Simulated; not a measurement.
## Worked example: self-consistent single point of NaLaYSbO₆ (P1, 10 atoms in the cell) in the unnamed code

Method of the run: PBE0, default PAW files made with PBE (plane waves; the unnamed code).

This input was run:

Input for the unnamed code:
```yaml
crystal:
  lattice:
    - [0.000000, 4.164535, 4.164535]
    - [4.164535, 0.000000, 4.164535]
    - [4.164535, 4.164535, 0.000000]
  atoms:
    - { symbol: Na, position: [0.747956, 0.740541, 0.758512] }
    - { symbol: La, position: [0.262028, 0.245141, 0.243065] }
    - { symbol: Y, position: [0.505282, 0.499209, 0.483869] }
    - { symbol: Sb, position: [-0.007361, -0.002672, 0.000693] }
    - { symbol: O, position: [0.772749, 0.232287, 0.232500] }
    - { symbol: O, position: [0.757368, 0.237973, 0.771390] }
    - { symbol: O, position: [0.249368, 0.753436, 0.760959] }
    - { symbol: O, position: [0.233384, 0.766229, 0.240350] }
    - { symbol: O, position: [0.746193, 0.782606, 0.236043] }
    - { symbol: O, position: [0.233032, 0.245250, 0.772618] }
basis:
  ecutwfc: 420.0
kpoints:
  mp_grid: { grid: [3, 3, 3] }
hamiltonian:
  xc: pbe0
  pseudopotentials: { kind: paw }
scf:
  occupations: { method: fixed }
output:
  forces: true
  eigenvalues: true
  stress: true
```

Log, with long lists cut:

```
WARN output.stress: scf.convergence.dr2_threshold = 1e-7 eV (the SCF's general default) is looser than the 1e-9 eV advised for a printed stress (1e-10 eV for …
WARN output.stress: scf.exx.energy_threshold = 1e-6 eV is looser than the 1e-7 eV advised for a stress under a hybrid functional (1e-8 eV for each atom of the …
WARN dft: RAYON_NUM_THREADS=1 ignored (pool sized by the plan → 1); use --threads N
Pseudopotentials: kind: paw
Pseudopotential: Na, paw, valence charge 9
Pseudopotential: La, paw, valence charge 11
Pseudopotential: Y, paw, valence charge 11
Pseudopotential: Sb, paw, valence charge 15
Pseudopotential: O, paw, valence charge 6
davidson cushion auto → on  (no smearing: the cushion is to keep the highest requested band from converging to the state above it …
Crystal: 10 atoms, lattice volume = 144.454 Å³
Basis set: ecut = 420 eV, 2741 PW (Γ), exchange–correlation on 80×80×80 points (8 copies of the dense FFT grid, shifted against one another)
Bands: 51, of which v1, the nominal top of the filled ones, is band 41 counted from 1 (40 counted from 0)
Symmetry: 1 space group operations
Space group: P1 (ITA 1), of the structure as read, at distance tolerance 5.2e-5 Å
k-points: 14 of 27 (time reversal used)
PAW frozen core: Na, regenerated for the run's functional, and the local potential with it
PAW frozen core: La, regenerated for the run's functional, and the local potential with it
PAW frozen core: Y, regenerated for the run's functional, and the local potential with it
PAW frozen core: Sb, regenerated for the run's functional, and the local potential with it
PAW frozen core: O, regenerated for the run's functional, and the local potential with it
Initial density: superposition of atomic densities (neutral atoms: chi_scale 0, normalization atom), corrected by the library's trained network
Initial wavefunctions: pseudopotential atomic-orbital guess
Eigensolver: davidson
Functional: x = pbe(κ = 0.804, μ = 0.2195149727645171), c = pbe(β = 0.06672455060314922), warm-up for x = 0.75 pbe(κ = 0.804, μ = 0.2195149727645171) + 0.25 exact, c = pbe(β = 0.06672455060314922)
   [... inner SCF lines left out ...]
SCF 1 stopped early in 3 iterations: F = -21483.409853 eV  dr2 = 4.56e-4
Functional: x = 0.75 pbe(κ = 0.804, μ = 0.2195149727645171) + 0.25 exact, c = pbe(β = 0.06672455060314922)
Exchange kernel: α = 0.2500, full range, Wigner–Seitz truncation, v(0) = 8589.6277 eV·Å³, q-mesh 3×3×3, nearest image of the exchange supercell L = 17.67 Å, …
SCF 2 stopped early in 7 iterations: F = -21492.374993 eV  dr2 = 2.37e-5
hybrid outer 1: dexx = +7.404e-2 eV, tail = 2.15e-4 eV
Exchange kernel: α = 0.2500, full range, Wigner–Seitz truncation, v(0) = 8589.6277 eV·Å³, q-mesh 3×3×3, nearest image of the exchange supercell L = 17.67 Å, …
SCF 3 converged in 6 iterations: F = -21492.373385 eV  dr2 = 3.29e-9
hybrid outer 2: dexx = +5.976e-6 eV, tail = 5.83e-8 eV, Δε = 4.38e-3 eV (about 9.85e-5 eV left of the loop's levels), ΔF = 1.39e-2 eV/Å (tail 1.37e-3)
Exchange kernel: α = 0.2500, full range, Wigner–Seitz truncation, v(0) = 8589.6277 eV·Å³, q-mesh 3×3×3, nearest image of the exchange supercell L = 17.67 Å, …
SCF 4 converged in 2 iterations: F = -21492.373385 eV  dr2 = 1.58e-9
hybrid outer 3: dexx = +3.157e-9 eV, tail = 3.38e-9 eV, Δε = 6.80e-5 eV (about 1.88e-5 eV left of the loop's levels), ΔF = 1.34e-4 eV/Å (tail 2.26e-4)
hybrid SCF converged: 3 outer / 15 inner (+3 warm-up), last move |dexx| = 3.16e-9 eV, tail = 3.38e-9 eV
Stability not checked (fock_operator)
Free energy (F): -21492.373385 eV
Frozen-core exchange: fock
Harris-Foulkes:  -21492.373385 eV  (|F-HF|=1.06e-9)
Internal energy: -21492.373385 eV  (E = F + TS)
E sigma→0 (E₀):  -21492.373385 eV
Fermi energy:    6.728431 eV
--- Per-component energies (eV) ---
  E_band       = -679.512093
  E_kinetic    = 1883.879514
  E_local      = -5897.254728  (includes V_loc(G=0)·N_el)
  E_nonlocal   = 912.753986
  E_hartree    = 2286.094015
  E_xc         = -722.318585
  E_vxc        = -820.197761  (∫ρ·V_xc dr)
  E_exx        = -284.404070  (= α·E_x^exact, valence–valence)
  E_paw        = -13978.578617  (= ΣΔE_a)
  E_vpaw       = -762.087720  (= ΣTr[D̂ρ^β])
  E_aug_tail   = 0.014566  (compensation charges beyond the density's cutoff)
  E_ewald      = -5691.871508
  E_core_change = -0.687960  (= ΣΔE_core)
  E_smearing   = -0.000000  (= −TS)
  E_closure    = 0.000002  (closes the sum)
  Σ components = -21492.373385   (vs F -21492.373385, Δ=0.00e0)
--- Forces (eV/Å), atoms counted from 1 ---
  atom   1  Na    -0.10829379    -0.05623370     0.00749265
  atom   2  La    -0.79957985    -0.20053900     0.02446805
  atom   3  Y      0.68214227     0.71278667    -0.49072287
  atom   4  Sb    -0.77830508     1.00547092     2.06516185
  atom   5  O      0.66809276    -0.12043507    -0.07759427
  atom   6  O     -0.16148655    -0.55371680     0.09257686
  atom   7  O      1.23100775    -0.09260031    -0.12177230
  atom   8  O     -0.29180887    -0.62971971    -0.18053514
  atom   9  O     -0.10330624    -0.05803097    -0.56063978
  atom  10  O     -0.33847472    -0.00695955    -0.75843979
  max |Σ_I F_I| component: 2.25e-5 eV/Å
--- Stress (GPa, compression-positive) ---
       -5.461091      -0.421613       0.104093
       -0.421613      -5.129491      -0.253105
        0.104093      -0.253105      -5.048114
  P = ⅓ Tr σ = -5.2129 GPa (-52.129 kbar)
  The stress holds the Pulay correction. Without it, at fixed plane waves, as pw.x and ABINIT print it: P = -5.5845 GPa
--- Band table (eV; the first three rows and the last of 14) ---
  k-point 0: bands = ["-47.1917", "-34.9741", "-27.4829", "-23.1927", "-23.1800", "-22.8759", "-22.8689", "-22.8634", "-17.3736", "-17.3623", "-17.3537", "-14.5391", "-14.5145", "-14.5049", "-12.9699", "-10.9256", "-10.7965", "-10.6431", "-10.5531", [...]
  k-point 1: bands = ["-47.1917", "-34.9739", "-27.4825", "-23.1931", "-23.1805", "-22.8758", "-22.8687", "-22.8634", "-17.3754", "-17.3628", "-17.3542", "-14.6798", "-14.4925", "-14.4513", "-12.4905", "-11.5681", "-11.3877", "-11.2529", "-10.1117", [...]
  k-point 2: bands = ["-47.1917", "-34.9739", "-27.4826", "-23.1931", "-23.1805", "-22.8757", "-22.8688", "-22.8634", "-17.3742", "-17.3636", "-17.3545", "-14.7071", "-14.4709", "-14.4522", "-12.4922", "-11.5624", "-11.3866", "-11.2301", "-10.0885", [...]
  k-point 13: bands = ["-47.1917", "-34.9739", "-27.4823", "-23.1930", "-23.1802", "-22.8758", "-22.8686", "-22.8631", "-17.3750", "-17.3639", "-17.3553", "-14.6570", "-14.5293", "-14.4785", "-12.6411", "-11.6520", "-11.4270", "-10.6517", [...]
```

The run converged, with 18 iterations in all over 4 SCF loops.

The starting cell comes from a database of computed structures (which also holds hypothetical and non-ambient phases and stackings), without a prior relaxation at this level. Its atoms were displaced at random from the sites of space group no. 216. Spin-orbit coupling is off. With a pressure of about -5 GPa the cell is away from its equilibrium volume at this level. Forces in this geometry exceed 1 eV/Å. The unnamed code's pressure includes its estimate of the finite-basis (Pulay) stress.

Cost on one core of a shared machine: roughly 6 min.
